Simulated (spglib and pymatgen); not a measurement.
Space group P4/ncc, origin choice 1 (No. 130); a = 8.0542 Å, b = 8.0542 Å, c = 14.8151 Å, α = 90.00°, β = 90.00°, γ = 90.00°

| atom | site | symmetry | x | y | z |
|---|---|---|---|---|---|
| La | 4c | 4.. | 0.5000 | 0.0000 | 0.2135 |
| La | 16g | 1 | 0.1611 | 0.1865 | 0.1033 |
| Ga | 8f | ..2 | 0.1161 | 0.1161 | 0.7500 |
| Ga | 4c | 4.. | 0.5000 | 0.0000 | 0.0038 |

All Ga atoms are moved by 0.15 Å along [100], the rest is kept.

Question: Give the symmetry of the changed crystal and its independent sites.

Answer: Orthorhombic, point group mm2 (order 4, from 16), Pearson symbol oP32. Sites in one of the equivalent settings:

Space group Pna2₁ (No. 33); a = 14.815 Å, b = c = 8.054 Å, α = β = γ = 90.00°

```json
[
 {"atom": "La", "site": "4a", "symmetry": "1", "x": "0.4635", "y": "0.2500", "z": "0.0000"},
 {"atom": "La", "site": "4a", "symmetry": "1", "x": "0.3533", "y": "0.4365", "z": "0.3389"},
 {"atom": "La", "site": "4a", "symmetry": "1", "x": "0.1467", "y": "0.4111", "z": "0.6865"},
 {"atom": "La", "site": "4a", "symmetry": "1", "x": "0.1467", "y": "0.5635", "z": "0.1611"},
 {"atom": "La", "site": "4a", "symmetry": "1", "x": "0.1467", "y": "0.0889", "z": "0.3135"},
 {"atom": "Ga", "site": "4a", "symmetry": "1", "x": "0.0000", "y": "0.1339", "z": "0.6348"},
 {"atom": "Ga", "site": "4a", "symmetry": "1", "x": "0.0000", "y": "0.3661", "z": "0.4025"},
 {"atom": "Ga", "site": "4a", "symmetry": "1", "x": "0.2538", "y": "0.2500", "z": "0.0186"}
]
```

The structure is the DFT-relaxed one (GGA, GGA+U or r2SCAN) of Materials Project entry mp-672217. Analysis: spglib and pymatgen, 0.01 Å.
